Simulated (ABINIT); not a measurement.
ABINIT run on K3InP2 (Ibam, 12 atoms in the cell): self-consistent single point.

Computed with LDA (PW92), PAW (JTH v2.0 LDA PAW) (plane waves; ABINIT).

```yaml
crystal:
  lattice:
    - [-3.79008, 7.16960, 3.35704]
    - [3.79008, -7.16960, 3.35704]
    - [3.79008, 7.16960, -3.35704]
  atoms:
    - { symbol: K, position: [0.81589, 0.79984, 0.61573] }
    - { symbol: K, position: [0.18411, 0.20016, 0.38427] }
    - { symbol: K, position: [0.68411, 0.29984, 0.98395] }
    - { symbol: K, position: [0.31589, 0.70016, 0.01605] }
    - { symbol: K, position: [0.25000, 0.75000, 0.50000] }
    - { symbol: K, position: [0.75000, 0.25000, 0.50000] }
    - { symbol: In, position: [0.75000, 0.75000, 0.00000] }
    - { symbol: In, position: [0.25000, 0.25000, 0.00000] }
    - { symbol: P, position: [0.40317, 0.31059, 0.71376] }
    - { symbol: P, position: [0.59683, 0.68941, 0.28624] }
    - { symbol: P, position: [0.09683, 0.81059, 0.90742] }
    - { symbol: P, position: [0.90317, 0.18941, 0.09258] }
```

Reference input (self-consistent single point, DFT, PBEsol, plane waves, PAW (JTH v2.0 PBE PAW, files made for PBE)): pseudos = [K.GGA_PBE-JTH.xml, In.GGA_PBE-JTH.xml, P.GGA_PBE-JTH.xml]; ecut = 42 Ry; pawecutdg = 84 Ry; pawxcdev = 0; ixc = -116133; occopt = 1; ngkpt = 3 3 3; nshiftk = 1; shiftk = 0 0 0; potentials = JTH v2.0 PBE PAW; nband = 54; kptopt = 1. This run's input differs from it in these lines:

```diff
@@ -1,4 +1,4 @@
-# K3InP2, JTH v2.0 PBE PAW
+# K3InP2, JTH v2.0 LDA PAW
 pp_dirpath "./"
-pseudos "K.GGA_PBE-JTH.xml, In.GGA_PBE-JTH.xml, P.GGA_PBE-JTH.xml"
+pseudos "K.LDA_PW-JTH.xml, In.LDA_PW-JTH.xml, P.LDA_PW-JTH.xml"
 acell 8.7771071180 8.7771071180 8.7771071180 Angstrom
@@ -29,3 +29,3 @@
 pawxcdev 0
-ixc -116133
+ixc 7
 occopt 1
```

Its files differ too (potentials: JTH v2.0 PBE PAW → JTH v2.0 LDA PAW).

Output (repeated stretches shortened):

```
--- !BeginCycle
solver: {iscf: 17, nstep: 100, nline: 4, wfoptalg: 10, }
tolerances: {tolvrs: 1.00E-10, }
...

     iter   Etot(hartree)      deltaE(h)  residm     nres2
 ETOT  1  -313.77417496376    -3.138E+02 1.230E-01 1.207E+02
 ETOT  2  -314.79715340924    -1.023E+00 1.099E-02 6.462E+01
 ETOT  3  -314.73040306129     6.675E-02 3.481E-03 2.029E+01
 ETOT  4  -314.70508105630     2.532E-02 3.397E-03 1.606E+00
 ETOT  5  -314.70030885025     4.772E-03 1.752E-03 2.026E-01
   [... 13 lines left out ...]
 ETOT 19  -314.70007551163     2.044E-10 1.230E-05 3.543E-08
 ETOT 20  -314.70007551160     3.212E-11 1.855E-05 6.016E-10
 ETOT 21  -314.70007551161    -7.049E-12 8.594E-06 3.422E-10
 ETOT 22  -314.70007551161    -3.809E-12 1.430E-05 4.290E-11
 At SCF step   22       nres2   =  4.29E-11 < tolvrs=  1.00E-10 =>converged.

 Cartesian components of stress tensor (hartree/bohr^3)
  sigma(1 1)=  3.09775119E-05  sigma(3 2)=  0.00000000E+00
  sigma(2 2)=  3.13934457E-05  sigma(3 1)=  0.00000000E+00
  sigma(3 3)=  2.30316326E-05  sigma(2 1)=  0.00000000E+00

 ----iterations are completed or convergence reached----

 reduced coordinates (array xred) for   12 atoms
       0.815890000007      0.799840000013      0.615730000010
       0.184110000003      0.200159999997      0.384269999990
       0.684110000003      0.299840000013      0.983950000006
       0.315890000007      0.700159999997      0.016049999994
       0.250000000005      0.750000000005      0.500000000000
       0.750000000005      0.250000000005      0.500000000000
   [... lines left out ...]
 Fermi (or HOMO) energy (hartree) =   0.12096   Average Vxc (hartree)=  -0.31021
 Fermi (or HOMO) energy (eV) =   3.29148   Average Vxc (eV)=  -8.44119
   [... lines left out ...]
local_psp           : -3.24993026703363E+02
total_energy        : -3.14700075750766E+02
total_energy_eV     : -8.56342456202518E+03
...

-Cartesian components of stress tensor (GPa)         [Pressure= -8.3754E-01 GPa]
- sigma(1 1)=  9.11389713E-01  sigma(3 2)=  0.00000000E+00
- sigma(2 2)=  9.23626905E-01  sigma(3 1)=  0.00000000E+00
- sigma(3 3)=  6.77613913E-01  sigma(2 1)=  0.00000000E+00

 Calculation completed.
```

The run converged in 22 iterations. Against the reference run the pressure goes from 0.52 to -0.84 GPa, the largest force goes from 0.188 to 0.078 eV/Å and the gap on the mesh goes from 0.877 to 0.731 eV.

The starting cell comes from a database of computed structures (which also holds hypothetical and non-ambient phases and stackings), without a prior relaxation at this level. Its lattice was rescaled by a random factor within 2.5 % of one.

Cost on one core of a shared machine: roughly 10 min.
